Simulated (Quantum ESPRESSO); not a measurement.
Field gradients of SiO2 from a PBE PAW density (pw.x of a modified build of Quantum ESPRESSO, JTH datasets) with the all-electron reconstruction of Petrilli and co-workers, 22.5 Ha, k-mesh 4×4×5 through Γ:

```xyz
12
Lattice="4.0043 -4.3356 0.0000 4.0043 4.3356 0.0000 0.0000 0.0000 4.7257" Properties=species:S:1:pos:R:3 pbc="T T T"
Si     6.5067    -1.3890     1.7270
Si     1.5019     1.3890     4.0898
Si     6.5067     1.3890     2.9987
Si     1.5019    -1.3890     0.6359
O      2.4727    -1.7989     1.8590
O      5.5360     1.7989     4.2219
O      2.4727     1.7989     2.8667
O      5.5360    -1.7989     0.5038
O      2.0191     0.0000     0.0000
O      5.9895     0.0000     2.3628
O      4.0043     3.1228     1.1814
O      4.0043    -3.1228     3.5443
```
The geometry is a computed Materials Project entry, not a measured one. It is SiO2 in C222₁; whether this form has been observed was not checked. Stability against distortions was not tested. Forces on the atoms reach 0.18 eV/Å at this level.

Vzz is the sum of three terms, each taken along its main axis: the smooth valence density, the ions (nucleus and frozen core) with the augmentation charges of all other spheres, and the all-electron minus smooth density in the atom's own sphere. The split hangs on the datasets.  Cores are frozen. Against all-electron runs on small test molecules, this scheme's |Vzz| missed by −6 % on Si, −2 to +6 % on O.

```json
[
 {"site": "Si (atoms 1, 2, 3, 4)", "smooth valence density": "0.089", "ions and other spheres": "-0.075", "own sphere": "___", "Vzz (a.u.)": "___"},
 {"site": "O1 (atoms 5, 6, 7, 8)", "smooth valence density": "-0.357", "ions and other spheres": "0.587", "own sphere": "___", "Vzz (a.u.)": "___"},
 {"site": "O2 (atoms 9, 10)", "smooth valence density": "-0.391", "ions and other spheres": "0.633", "own sphere": "___", "Vzz (a.u.)": "___"},
 {"site": "O3 (atoms 11, 12)", "smooth valence density": "-0.445", "ions and other spheres": "0.710", "own sphere": "___", "Vzz (a.u.)": "___"}
]
```

Problem. Complete the blanks.

Solution. 
- Si (atoms 1, 2, 3, 4), own sphere: 0.104
- Si (atoms 1, 2, 3, 4), Vzz (a.u.): 0.119
- O1 (atoms 5, 6, 7, 8), own sphere: 0.661
- O1 (atoms 5, 6, 7, 8), Vzz (a.u.): 0.892
- O2 (atoms 9, 10), own sphere: 0.687
- O2 (atoms 9, 10), Vzz (a.u.): 0.929
- O3 (atoms 11, 12), own sphere: 0.732
- O3 (atoms 11, 12), Vzz (a.u.): 0.997
